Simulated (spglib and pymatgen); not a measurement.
Space group P4/nmm, origin choice 1 (No. 129); a = 4.0482 Å, b = 4.0482 Å, c = 7.8526 Å, α = 90.00°, β = 90.00°, γ = 90.00°

```tsv
atom	site	symmetry	x	y	z
Gd	2c	4mm	0.0000	0.5000	0.3557
Ti	2a	-4m2	0.0000	0.0000	0.0000
Ge	2c	4mm	0.5000	0.0000	0.2308
```

**Question.** How many optical modes are there at Γ, of which symmetry, and which show in IR and Raman spectra?

**Answer.** Point group 4/mmm, 6 atoms in the primitive cell, 18 modes. Γ = 2A1g + B1g + 3Eg + 3A2u + 3Eu. Acoustic: A2u + Eu. IR active: 2A2u + 2Eu. Raman active: 2A1g + B1g + 3Eg. Silent: none. (Labels as in phonopy's character tables, standard setting.)

The structure is the DFT-relaxed one (GGA, GGA+U or r2SCAN) of Materials Project entry mp-20869. By spglib and pymatgen, symprec 0.01 Å.
